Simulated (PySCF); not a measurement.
Gas-phase reaction: borazine ⇌ 2 BH + H2BNH2 + 2 N

Computed with PySCF (xtb for GFN2) and rigid-rotor harmonic-oscillator thermochemistry at 1 bar. † marks an energy on the PBE0/def2-TZVP geometry and frequencies; other levels use their own. Open shells (unrestricted): N (multiplicity 4); the rest are closed-shell singlets. GFN2 has no spin-polarisation term. H2BNH2: computed as isolated molecules; such fragments, hydroxides, amides, oligomers or adducts are transient or little studied in the gas.

| level | ΔH°(298 K), kJ |
|---|---|
| GFN2-xTB | ? |
| M06-2X/def2-TZVP† | ? |
| PBE/def2-TZVP† | 2375 |
| PBE0/def2-TZVP | 2321 |
| r2SCAN/def2-TZVP† | 2316 |
| ωB97M-V/def2-TZVP† | ? |
| ωB97X-V/def2-TZVP† | 2288 |

Complete the blanks.


- GFN2-xTB, ΔH°(298 K), kJ: 3012
- M06-2X/def2-TZVP†, ΔH°(298 K), kJ: 2290
- ωB97M-V/def2-TZVP†, ΔH°(298 K), kJ: 2281
